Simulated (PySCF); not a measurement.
Gas-phase reaction: GeF3 + C2F5 → GeF2 + 2 CF3

Energies from PySCF, thermal terms from the rigid-rotor harmonic-oscillator model, ideal gas at 1 bar. † marks an energy on the PBE0/def2-TZVP geometry and frequencies. MP2 freezes the core. Open shells (unrestricted): GeF3 (multiplicity 2), C2F5 (multiplicity 2), CF3 (multiplicity 2); the rest are closed-shell singlets. Ge: all electrons, no relativistic terms. GeF3, C2F5: computed as isolated molecules; such fragments, hydroxides, amides, oligomers or adducts are transient or little studied in the gas. MP2 isn't extrapolated to the basis-set limit.

PBE0/def2-QZVP† gives ΔH°(298 K) = 170 kJ.

What do PBE/def2-TZVP†, ωB97M-V/def2-TZVP†, MP2/def2-TZVPP† give?

PBE/def2-TZVP†: 157 kJ; ωB97M-V/def2-TZVP†: 179 kJ; MP2/def2-TZVPP†: 199 kJ. For scale, ΔH°(298 K) is 170 kJ at this level, 179 kJ at ωB97M-V/def2-TZVP†, and runs from 130 to 203 kJ over the 18 levels computed.
